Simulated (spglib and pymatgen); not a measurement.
# BaIn2Ir in Cmcm

```cif
data_Ba4In8Ir4
_chemical_formula_sum 'Ba4 In8 Ir4'
_space_group_name_H-M_alt 'Cmcm'
_space_group_IT_number 63
_space_group_name_Hall '-C 2c 2'
_cell_length_a 4.39336
_cell_length_b 11.95604
_cell_length_c 8.15298
_cell_angle_alpha 90.000
_cell_angle_beta 90.000
_cell_angle_gamma 90.000
loop_
_atom_site_label
_atom_site_type_symbol
_atom_site_symmetry_multiplicity
_atom_site_Wyckoff_symbol
_atom_site_fract_x
_atom_site_fract_y
_atom_site_fract_z
_atom_site_occupancy
Ba1 Ba 4 c 0.00000 0.05191 0.25000 1
In1 In 8 f 0.00000 0.33253 0.05558 1
Ir1 Ir 4 c 0.00000 0.22118 0.75000 1
```

Q: How many optical modes are there at Γ, of which symmetry, and which show in IR and Raman spectra?

A: Point group mmm, 8 atoms in the primitive cell, 24 modes. Γ = 4Ag + 3B1g + B2g + 4B3g + Au + 4B1u + 4B2u + 3B3u. Acoustic: B1u + B2u + B3u. IR active: 3B1u + 3B2u + 2B3u. Raman active: 4Ag + 3B1g + B2g + 4B3g. Silent: Au. (Labels as in phonopy's character tables, standard setting.)

Coordinates from mp-22780 of the Materials Project (computed, not measured). By spglib and pymatgen, symprec 0.01 Å.
